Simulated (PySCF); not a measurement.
Gas-phase reaction: 4 Ge2H6 + GeF4 ⇌ 3 Ge3H8 + 2 F2

Computed with PySCF and rigid-rotor harmonic-oscillator thermochemistry at 1 bar. † marks an energy on the PBE0/def2-TZVP geometry and frequencies; other levels use their own. MP2 freezes the core. 6-31G* has spherical d functions here. All species are closed-shell singlets. B3LYP is the form with VWN-RPA correlation. Ge: all electrons, no relativistic terms. MP2 isn't extrapolated to the basis-set limit.

```csv
level,"ΔH°(298 K), kJ"
B3LYP/6-31G*,[?]
B3LYP/def2-TZVP†,1223
BLYP/def2-TZVP†,1173
HF/6-31G*,1315
M06-2X/def2-TZVP†,1322
MP2/def2-TZVPP†,1297
PBE0/def2-SVP†,[?]
PBE0/def2-TZVP,[?]
r2SCAN/def2-TZVP†,1223
ωB97M-V/def2-TZVP†,[?]
ωB97X-V/def2-TZVP†,1231
```

Q: What belongs in the gaps?

A: 
- B3LYP/6-31G*, ΔH°(298 K), kJ: 1174
- PBE0/def2-SVP†, ΔH°(298 K), kJ: 1183
- PBE0/def2-TZVP, ΔH°(298 K), kJ: 1207
- ωB97M-V/def2-TZVP†, ΔH°(298 K), kJ: 1230
